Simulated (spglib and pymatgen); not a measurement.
**Ca(PtO$_{2}$)$_{2}$ in P4₂/mmc**

```cif
data_Ca2O8Pt4
_chemical_formula_sum 'Ca2 Pt4 O8'
_space_group_name_H-M_alt 'P42/mmc'
_space_group_IT_number 131
_space_group_name_Hall '-P 4c 2'
_cell_length_a 5.78200
_cell_length_b 5.78200
_cell_length_c 5.74703
_cell_angle_alpha 90.000
_cell_angle_beta 90.000
_cell_angle_gamma 90.000
loop_
_atom_site_label
_atom_site_type_symbol
_atom_site_symmetry_multiplicity
_atom_site_Wyckoff_symbol
_atom_site_fract_x
_atom_site_fract_y
_atom_site_fract_z
_atom_site_occupancy
Ca1 Ca 2 d 0.50000 0.00000 0.00000 1
Pt1 Pt 4 l 0.00000 0.23887 0.00000 1
O1 O 8 n 0.24285 0.24285 0.25000 1
```

### Question
Describe the stacking of atomic layers parallel to (101) and the surface mesh of an ideal cut.

### Answer
Surface mesh 5.782 Å × 8.152 Å, angle 90.0°, area 47.14 Å². The stacking repeats (up to a lateral shift) every 4.076 Å. Layers (atoms within 0.1 Å grouped), per mesh:

```
layer  height (Å)   atoms  gap to next (Å)
-----  ----------  ------  ---------------
1            0.00      Pt             0.97
2            0.97  O4 Ca2             0.97
3            1.95      Pt             1.06
4            3.01  O4 Pt2             1.06
```

The structure is the DFT-relaxed one (GGA, GGA+U or r2SCAN) of Materials Project entry mp-558172. (spglib and pymatgen; tolerance 0.01 Å.)
